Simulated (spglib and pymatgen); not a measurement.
**Lu(Fe₅Si)₂ in Immm**

Space group Immm (No. 71); a = 4.7765 Å, b = 8.2862 Å, c = 8.3381 Å, α = 90.00°, β = 90.00°, γ = 90.00°

| atom | site | symmetry | x | y | z |
|---|---|---|---|---|---|
| Lu | 2a | mmm | 0.0000 | 0.0000 | 0.0000 |
| Fe | 4i | mm2 | 0.0000 | 0.0000 | 0.3583 |
| Fe | 4g | m2m | 0.0000 | 0.3535 | 0.0000 |
| Fe | 4h | m2m | 0.5000 | 0.2097 | 0.0000 |
| Fe | 8k | -1 | 0.2500 | 0.2500 | 0.2500 |
| Si | 4j | mm2 | 0.5000 | 0.0000 | 0.2309 |

How many optical modes are there at Γ, of which symmetry, and which show in IR and Raman spectra?

Point group mmm, 13 atoms in the primitive cell, 39 modes. Γ = 4Ag + 2B1g + 2B2g + 4B3g + 3Au + 8B1u + 8B2u + 8B3u. Acoustic: B1u + B2u + B3u. IR active: 7B1u + 7B2u + 7B3u. Raman active: 4Ag + 2B1g + 2B2g + 4B3g. Silent: 3Au. (Labels as in phonopy's character tables, standard setting.)

Structure: Materials Project mp-1222514, relaxed with DFT. (spglib and pymatgen; tolerance 0.01 Å.)
